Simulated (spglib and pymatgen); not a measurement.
LaTmS$_{2}$ in R-3m

Space group R-3m, hexagonal axes (No. 166); a = 3.9302 Å, b = 3.9302 Å, c = 20.1881 Å, α = 90.00°, β = 90.00°, γ = 120.00°

```
atom  site  symmetry       x       y       z
----  ----  --------  ------  ------  ------
La      3a       -3m  0.0000  0.0000  0.0000
Tm      3b       -3m  0.0000  0.0000  0.5000
S       6c        3m  0.0000  0.0000  0.2403
```

Q: Describe the stacking of atomic layers parallel to (001) and the surface mesh of an ideal cut.

A: Surface mesh 3.930 Å × 3.930 Å, angle 120.0°, area 13.38 Å². The stacking repeats (up to a lateral shift) every 6.729 Å. Layers (atoms within 0.1 Å grouped), per mesh:

| layer | height (Å) | atoms | gap to next (Å) |
|---|---|---|---|
| 1 | 0.00 | La | 1.88 |
| 2 | 1.88 | S | 1.49 |
| 3 | 3.36 | Tm | 1.49 |
| 4 | 4.85 | S | 1.88 |

Structure: Materials Project mp-1222701, relaxed with DFT. By spglib and pymatgen, symprec 0.01 Å.
